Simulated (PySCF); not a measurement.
Gas-phase reaction: i-Si4H10 + 3 C2H2 (acetylene) = 3 H3SiCCH + SiH4

Method: PySCF energies plus ideal-gas RRHO corrections (1 bar). † marks an energy on the PBE0/def2-TZVP geometry and frequencies. All species are closed-shell singlets. B3LYP is the form with VWN-RPA correlation.

| level | ΔH°(298 K), kJ |
|---|---|
| B3LYP/def2-TZVP† | -115 |
| BLYP/def2-TZVP† | (withheld) |
| HF/def2-TZVP† | (withheld) |
| M06-2X/def2-TZVP† | -106 |
| PBE/def2-TZVP† | (withheld) |
| PBE0/def2-SVP† | -71 |
| r2SCAN/def2-TZVP† | -95 |

Q: Fill in the missing entries.

A: 
- BLYP/def2-TZVP†, ΔH°(298 K), kJ: -113
- HF/def2-TZVP†, ΔH°(298 K), kJ: -146
- PBE/def2-TZVP†, ΔH°(298 K), kJ: -73
